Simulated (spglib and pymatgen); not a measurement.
Na3Ca3AlAs4: one structure

Given:

```xyz
22
Lattice="9.4751 0.0000 0.0000 -4.7375 8.2057 0.0000 0.0000 0.0000 7.2328" Properties=species:S:1:pos:R:3 pbc="T T T"
Na     4.7375     5.9506     4.8666
Na    -2.7846     7.0781     1.2502
Na     1.9530     1.1275     4.8666
Na     0.0000     2.2551     1.2502
Na     7.5221     1.1275     4.8666
Na     2.7846     7.0781     1.2502
Ca     6.7468     3.8952     0.0039
Ca     0.0000     7.7905     3.6203
Ca     2.7283     3.8952     0.0039
Ca    -2.0092     4.3104     3.6203
Ca     4.7375     0.4152     0.0039
Ca     2.0092     4.3104     3.6203
Al     4.7375     2.7352     2.7356
Al     0.0000     5.4705     6.3520
As     4.7375     5.0846     1.9620
As    -2.0346     6.6451     5.5784
As     2.7030     1.5606     1.9620
As     0.0000     3.1211     5.5784
As     6.7721     1.5606     1.9620
As     2.0346     6.6451     5.5784
As     4.7375     2.7352     5.2688
As     0.0000     5.4705     1.6524
```

**Question.** Reduce this cell to its standard setting and name the space group.

**Answer.** Hexagonal, point group 6mm, Pearson symbol hP22; the primitive cell holds 22 atoms. Sites, in one of the equivalent choices of origin:

Space group P6₃mc (No. 186); a = b = 9.4751 Å, c = 7.2328 Å, α = β = 90.00°, γ = 120.00°

| atom | site | symmetry | x | y | z |
|---|---|---|---|---|---|
| Na | 6c | .m. | 0.1374 | 0.2748 | 0.1728 |
| Ca | 6c | .m. | 0.5253 | 0.0506 | 0.0005 |
| Al | 2b | 3m. | 0.6667 | 0.3333 | 0.3782 |
| As | 6c | .m. | 0.3804 | 0.1902 | 0.2713 |
| As | 2b | 3m. | 0.3333 | 0.6667 | 0.2285 |

The structure is the DFT-relaxed one (GGA, GGA+U or r2SCAN) of Materials Project entry mp-15572. Worked out with spglib and pymatgen to 0.01 Å.
